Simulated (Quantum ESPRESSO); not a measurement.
**SiC (Moissanite 3C): from Born charge to LO-TO splitting**

How high does the longitudinal optical mode of SiC (Moissanite 3C) lie, given the transverse one, the Born charge and ε∞?

Method: DFT PBE, scalar-relativistic, plane waves, GBRV ultrasoft pseudopotentials, in Quantum ESPRESSO 7.5.

## (1) The relaxed structure

Symmetry: F-43m, No. 216, cubic system. The conventional cell has a = 4.378 Å, b = 4.378 Å, c = 4.378 Å, α = 90.00°, β = 90.00°, γ = 90.00°. Nearest to Si lie 4 C at 1.90 Å. Nearest to C lie 4 Si at 1.90 Å. Farther neighbours are not listed.

This is the cell after its relaxation at this level of theory, not the database cell from which that began.

## (2) What the response run gave

A linear-response run on the relaxed cell, with the response to an electric field; only its zone-centre results are used. Cutoff 55 Ry, k mesh 12×12×12.

The program printed:

```text
[banners, grids, parts of the stress and lines that vanish by symmetry left out]
Program PHONON v.7.5
     Reading xml data from directory:

[...]
Exchange-correlation= PBE
                           (   1   4   3   4   0   0   0)
[...]
kinetic-energy cut-off    =      55.0000  Ry
     charge density cut-off    =     440.0000  Ry
     convergence threshold     =      1.0E-18
[...]
Exchange-correlation= PBE
                           (   1   4   3   4   0   0   0)
[...]
q = (   0.0000000   0.0000000   0.0000000 )
     25 Sym.Ops. (with q -> -q+G )
     G cutoff =  762.9620  (  22123 G-vectors)     FFT grid: ( 40, 40, 40)
     G cutoff =  381.4810  (   7799 G-vectors)  smooth grid: ( 27, 27, 27)
     number of k points=    72
[...]
Mode symmetry, T_d (-43m)  point group:
[...]
Dielectric constant
[...]
End of electric fields calculation
          Dielectric constant in cartesian axis
          (       6.988379714       0.000000000      -0.000000000 )
          (       0.000000000       6.988379714       0.000000000 )
          (       0.000000000       0.000000000       6.988379714 )
          Effective charges (d Force / dE) in cartesian axis without acoustic sum rule applied (asr)
           atom    1  Si    Mean Z*:        2.70773
      Ex  (        2.70773       -0.00000        0.00000 )
      Ey  (       -0.00000        2.70773        0.00000 )
      Ez  (       -0.00000        0.00000        2.70773 )
           atom    2  C     Mean Z*:       -2.70917
      Ex  (       -2.70917        0.00000       -0.00000 )
      Ey  (        0.00000       -2.70917        0.00000 )
      Ez  (       -0.00000        0.00000       -2.70917 )
          Effective charges Sum: Mean:       -0.00143
[...]
Effective charges (d Force / dE) in cartesian axis with asr applied:
           atom    1  Si    Mean Z*:        2.70845
[...]
atom    2  C     Mean Z*:       -2.70845
[...]
Representation #   1 modes #   1   2   3
[...]
End of self-consistent calculation
     Convergence has been achieved
     Representation #   2 modes #   4   5   6
[...]
End of self-consistent calculation
     Convergence has been achieved
[...]
Dielectric constant in cartesian axis
          (       6.988379714       0.000000000      -0.000000000 )
          (       0.000000000       6.988379714       0.000000000 )
          (       0.000000000       0.000000000       6.988379714 )
          Effective charges (d Force / dE) in cartesian axis without acoustic sum rule applied (asr)
           atom    1  Si    Mean Z*:        2.70773
      Ex  (        2.70773       -0.00000        0.00000 )
      Ey  (       -0.00000        2.70773        0.00000 )
      Ez  (       -0.00000        0.00000        2.70773 )
           atom    2  C     Mean Z*:       -2.70917
      Ex  (       -2.70917        0.00000       -0.00000 )
      Ey  (        0.00000       -2.70917        0.00000 )
      Ez  (       -0.00000        0.00000       -2.70917 )
          Effective charges Sum: Mean:       -0.00143
[...]
Effective charges (d Force / dE) in cartesian axis with asr applied:
           atom    1  Si    Mean Z*:        2.70845
[...]
atom    2  C     Mean Z*:       -2.70845
[...]
q = (    0.000000000   0.000000000   0.000000000 )
[...]
freq (    1) =       0.018272 [THz] =       0.609492 [cm-1]
     freq (    2) =       0.018272 [THz] =       0.609492 [cm-1]
     freq (    3) =       0.018272 [THz] =       0.609492 [cm-1]
     freq (    4) =      23.268305 [THz] =     776.147126 [cm-1]
     freq (    5) =      23.268305 [THz] =     776.147126 [cm-1]
     freq (    6) =      23.268305 [THz] =     776.147126 [cm-1]
[...]
Mode symmetry, T_d (-43m)  point group:
     freq (   1-   3) =          0.6  [cm-1]   --> T_2  G_15 P_4   I+R
     freq (   4-   6) =        776.1  [cm-1]   --> T_2  G_15 P_4   I+R

   JOB DONE.
```

```tsv
quantity	value
cell volume Ω (Å³)	20.983
mass of Si (u)	28.085
mass of C (u)	12.011
Born charge of Si, raw (e)	2.708
Born charge of C, raw (e)	-2.709
ε∞	6.988
ω(TO) after the sum rule (cm⁻¹)	776.1
```

## (3) The calculation

The charges must sum to zero over the cell; taking off their mean, -0.001 e, leaves Z* = 2.708 e on Si. In the polar mode Si moves against C, so the reduced mass is μ = 28.09 × 12.01 / 40.10 = 8.413 u.

A longitudinal wave builds up a field that adds to the restoring force: ω(LO)² = ω(TO)² + 4π Z*² / (μ Ω ε∞), in Hartree atomic units. With μ = 15336 electron masses and Ω = 141.60 bohr³ the second term is 6.0744e-06 Ha², or 292600 cm⁻² (1 Ha = 219474.6 cm⁻¹).

So ω(LO) = √(602409 + 292600) = 946.0 cm⁻¹, and by the Lyddane-Sachs-Teller relation ε₀ = ε∞ (ω(LO)/ω(TO))² = 10.38.

## (4) Check against the program

The analysis program adds the same non-analytic term to the full matrix, here for q along (1 0 0).

The program printed:

```text
[banner, memory and clock lines left out]
Program DYNMAT v.7.5

     Reading Dynamical Matrix from file g.dyn
     ...Force constants read
     ...epsilon and Z* read

     Polarizability (A^3 units)
     multiply by 0.333764 for Clausius-Mossotti correction
         9.999030    0.000000    0.000000
         0.000000    9.999030    0.000000
        -0.000000    0.000000    9.999030

     IR activities are in (D/A)^2/amu units

# mode   [cm-1]    [THz]      IR
    1      0.00    0.0000    0.0000
    2      0.00    0.0000    0.0000
    3      0.00    0.0000    0.0000
    4    776.15   23.2683   20.1167
    5    776.15   23.2683   20.1167
    6    946.05   28.3618   20.1167
```

ε₀ comes from the program's run without a direction of q.

```tsv
quantity	by hand	program
ω(LO) (cm⁻¹)	946.0	946.0
ε₀	10.38	10.38
```

## (5) Results

| Item | Value |
| --- | --- |
| TO mode | 776.1 cm⁻¹ |
| LO mode | 946.0 cm⁻¹ |
| static dielectric constant | 10.38 |

What this shows: The LO mode of SiC (Moissanite 3C) lies at 946 cm⁻¹, 170 cm⁻¹ above the TO mode; the formula meets the program within 0.1 cm⁻¹, as it must for a cubic crystal with one polar mode. ω(LO)² − ω(TO)² goes with Z*²/ε∞: an error of 5 % in ε∞ would move the LO mode by 7.4 cm⁻¹, and semilocal functionals tend to overestimate ε∞. These are harmonic values at zero temperature, at the volume of this functional, for the structure held cubic; stability elsewhere in the zone is no part of this calculation.

Measured cost of this study's runs, whether or not they are used above (PBE, SiC, 2 atoms), on shared hosts:

| program | run | k-mesh | cutoff | hardware | runs | wall time |
| --- | --- | --- | --- | --- | --- | --- |
| Quantum ESPRESSO's pw.x | SCF | 8×8×8 | 55 Ry | 4 MPI ranks of Arm Neoverse V1 | 1 | 2.3 s |
| Quantum ESPRESSO's pw.x | cell relaxation | 10×10×10 | 66 Ry | 4 MPI ranks of Arm Neoverse V1 | 1 | 12 s |
| Quantum ESPRESSO's pw.x | SCF | 12×12×12 | 55 Ry | 4 MPI ranks of Arm Neoverse V1 | 2 | 5.2 to 11 s each |
| Quantum ESPRESSO's ph.x | phonons by linear response | 12×12×12 | 55 Ry | 4 MPI ranks of Arm Neoverse V1 | 1 | 42 s |
| Quantum ESPRESSO's dynmat.x | zone-centre modes, IR and Raman | 12×12×12 | 55 Ry | 1 thread of Arm Neoverse V1 | 2 | 0.45 s each |

Each time is that of one step. Some steps read the files of earlier runs, which need not all be listed here.

[Host names and launcher messages were left out of these logs when they were recorded.]

[Logs are printed without paths, hosts, clocks, repeated set-up lines and the standing remarks that a program may print on its own settings, such as how far it seeks lower states.]

[Hosts, paths, dates, database ids (printed as entryN), source tags and the programs' standing remarks are cut or masked in the printed files.]
